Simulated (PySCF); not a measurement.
Gas-phase reaction: 2 TiCl3OH + 3 Cl = TiCl4.H2O + TiCl4 + ClO

Energies from PySCF, thermal terms from the rigid-rotor harmonic-oscillator model, ideal gas at 1 bar. † marks an energy on the PBE0/def2-TZVP geometry and frequencies. Open shells (unrestricted): Cl (multiplicity 2, electronic degeneracy 6), ClO (multiplicity 2, electronic degeneracy 4); the rest are closed-shell singlets. Spin-orbit splitting is ignored; it lowers the true energy and changes the entropy of Cl, ClO. Adducts (TiCl4.H2O) have no counterpoise correction, and HF, PBE, BLYP, B3LYP and PBE0 lack dispersion. TiCl3OH, TiCl4.H2O: computed as isolated molecules; such fragments, hydroxides, amides, oligomers or adducts are transient or little studied in the gas. The harmonic model lacks anharmonicity and excited electronic states, which grow with temperature; levels with a mode under 35 cm⁻¹ are left out. Soft modes under 120 cm⁻¹ make the harmonic entropy rough for TiCl3OH, TiCl4.H2O, TiCl4.

ΔH° and ΔS° at 298 K: M06-2X/def2-TZVP† -259 kJ, -270 J/K; PBE0/def2-QZVP† -272 kJ, -270 J/K; r2SCAN/def2-TZVP† -292 kJ, -270 J/K; ωB97M-V/def2-TZVP† -267 kJ, -270 J/K; ωB97X-V/def2-TZVP† -254 kJ, -270 J/K.

Problem. With the heat capacities included, give log10 K (1 bar) at 600, 800, 1000, 2000, 2500 K from M06-2X/def2-TZVP†, PBE0/def2-QZVP†, r2SCAN/def2-TZVP†, ωB97M-V/def2-TZVP†, ωB97X-V/def2-TZVP†.

Solution. 
```tsv
T (K)	M06-2X/def2-TZVP†	PBE0/def2-QZVP†	r2SCAN/def2-TZVP†	ωB97M-V/def2-TZVP†	ωB97X-V/def2-TZVP†
600	8.3	9.5	11.2	9.0	7.9
800	2.6	3.5	4.8	3.1	2.3
1000	-0.8	-0.1	0.9	-0.4	-1.1
2000	-7.7	-7.4	-6.9	-7.5	-7.9
2500	-9.1	-8.8	-8.4	-8.9	-9.2
```
